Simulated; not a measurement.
Unnamed-code run on FePt (P4mm, 2 atoms in the cell): self-consistent single point.

Method of the run: PBE (plane waves, PAW; the unnamed code).

The change in words: lattice scaled by 0.98; kpoints.mp_grid.grid: 12 12 9 → 19 19 14. Reference geometry:
```
FePt
1.0
    2.73360     0.00000     0.00000
    0.00000     2.73360     0.00000
    0.00000     0.00000     3.72855
Fe Pt
1 1
Direct
  0.00000   0.00000   0.01341
  0.50000   0.50000   0.50000
```
Moments meant for the start (each program seeds them in its own way; μB, in the order of the atoms Fe Pt): 3.0 0.0.

Reference input (self-consistent single point, DFT, PBE, plane waves, default PAW files): basis.ecutwfc = 420 eV; kpoints.mp_grid.grid = 12 12 9; hamiltonian.xc = pbe; hamiltonian.pseudopotentials = {kind: paw} (the program's default PAW files); magnetization.spin_polarized = true; scf.occupations.method = gaussian; scf.occupations.width = 0.1 eV. This run's input differs from it in these lines:

Input for the unnamed code:
```diff
@@ -2,8 +2,8 @@
   lattice:
-    - [2.733600, 0.000000, 0.000000]
-    - [0.000000, 2.733600, 0.000000]
-    - [0.000000, 0.000000, 3.728550]
+    - [2.678928, 0.000000, 0.000000]
+    - [0.000000, 2.678928, 0.000000]
+    - [0.000000, 0.000000, 3.653979]
   atoms:
-    - { symbol: Fe, position_ang: [0.000000, 0.000000, 0.050000], spin: 3.0 }
-    - { symbol: Pt, position_ang: [1.366800, 1.366800, 1.864275] }
+    - { symbol: Fe, position_ang: [0.000000, 0.000000, 0.049000], spin: 3.0 }
+    - { symbol: Pt, position_ang: [1.339464, 1.339464, 1.826990] }
 basis:
@@ -12,3 +12,3 @@
   mp_grid:
-    grid: [12, 12, 9]
+    grid: [19, 19, 14]
 hamiltonian:
```

Output (repeated stretches shortened):

```
SCF iter   1: F=—  HF=-17003.927860 eV  |F-HF|=—  |Δ(HF+E_count)|=         —  Δρ=7.09e-2 (↑4.45e-2 ↓7.09e-2)  dr2=4.52e0  dr2_m=6.70e-2  M=2.828 μB ∫|m|=2.891 μB  β_m=0.30  ethr=3.10e-3  ⟨swp⟩=4.6  Hψ=74838  notcnv=0
Mixer restart at iter 1: flushing history
all-band conjugate gradients solve this SCF's bands
preconditioner: auto → none
   [... lines left out ...]
SCF iter  11: F=—  HF=-17003.861945 eV  |F-HF|=—  |Δ(HF+E_count)|=   6.27e-8  Δρ=1.26e-5 (↑7.26e-6 ↓1.26e-5)  dr2=2.55e-8  dr2_m=1.97e-8  M=3.193 μB ∫|m|=3.350 μB  β_m=0.63  ethr=9.48e-10  ⟨swp⟩=2.0  Hψ=27881  notcnv=0  defer=1117
SCF iter  12: F=-17003.861945 eV  HF=-17003.861945 eV  |F-HF|=2.90e-9  |Δ(HF+E_count)|=  9.24e-10  Δρ=3.97e-6 (↑3.97e-6 ↓2.43e-6)  dr2=4.54e-9  dr2_m=1.11e-9  M=3.193 μB ∫|m|=3.350 μB  ethr=7.51e-11  ⟨swp⟩=5.2  Hψ=71690  notcnv=0
SCF 1 converged in 12 iterations: F = -17003.861945 eV  dr2 = 4.54e-9
the search or the solves at the SCF's close seem to have found levels that the self-consistency loop had missed (the run counts 1) …
Magnetization: 3.1933 μB (18.5967 up, 15.4033 down)
Absolute magnetization: 3.3508 μB (∫|ρ↑−ρ↓|, with the PAW one-centre terms)
Spin contamination: 0.0801 ħ² per cell (⟨S²⟩ above its minimum at these occupations)
Per-site moments (μB) at R_I (Å): [(2.852090909878711, 1.0716727814758504), (0.39335657409118835, 1.0716727814758504)]
Free energy (F): -17003.861945 eV
Internal energy: -17003.855966 eV  (E = F + TS)
E sigma→0 (E₀):  -17003.858956 eV
Entropy (-TS):   -0.005979 eV (-2.989 meV/atom)
   [... lines left out ...]
Fermi energy:    21.898702 eV
   [... lines left out ...]
  atom   2  Pt     0.00000000     0.00000000     0.55422158
--- Stress (GPa, compression-positive) ---
       15.739386      -0.000000       0.000000
       -0.000000      15.739386      -0.000000
        0.000000      -0.000000      17.657986
  P = ⅓ Tr σ = 16.3789 GPa (163.789 kbar)
  The stress holds the Pulay correction. Without it, at fixed plane waves, as pw.x and ABINIT print it: P = 16.2857 GPa
```

The run converged in 12 iterations. Against the reference run the free energy goes up by 43.2 meV/atom, the pressure goes from 1.76 to 16.38 GPa, the largest force goes from 0.433 to 0.554 eV/Å and the size of the net moment goes from 1.65 to 1.60 μB/atom.

The starting cell has typed, rounded lattice constants, without a prior relaxation at this level. Its lattice was rescaled by up to half a per cent. One atom was moved a little off its site on purpose. For this run, on top of that: lattice scaled by 0.98. The magnetic order is the one reached from the typed start; others were not searched systematically. With a pressure of about 16 GPa the cell is away from its equilibrium volume at this level. The unnamed code's pressure includes its estimate of the finite-basis (Pulay) stress.

Cost on one core of a shared machine: roughly 60 s.
